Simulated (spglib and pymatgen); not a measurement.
Space group Immm (No. 71); a = 3.2606 Å, b = 6.5707 Å, c = 7.4697 Å, α = β = γ = 90.00°

```tsv
atom	site	symmetry	x	y	z
Ho	4j	mm2	0.5000	0.0000	0.2335
B	4h	m2m	0.0000	0.1340	0.5000
B	4g	m2m	0.0000	0.2269	0.0000
C	2a	mmm	0.0000	0.0000	0.0000
```

Q: What layers does a cut along (011) meet, and what is the surface unit cell?

A: Surface mesh 3.261 Å × 5.235 Å, angle 108.1°, area 16.22 Å². The stacking repeats (up to a lateral shift) every 4.934 Å. Layers (atoms within 0.1 Å grouped), per mesh:

```tsv
layer	height (Å)	atoms	gap to next (Å)
1	0.00	B	0.67
2	0.67	Ho B	1.14
3	1.81	C	1.14
4	2.94	B Ho	0.67
5	3.61	B	1.32
```

Structure: Materials Project mp-1025183, relaxed with DFT. (spglib and pymatgen; tolerance 0.01 Å.)
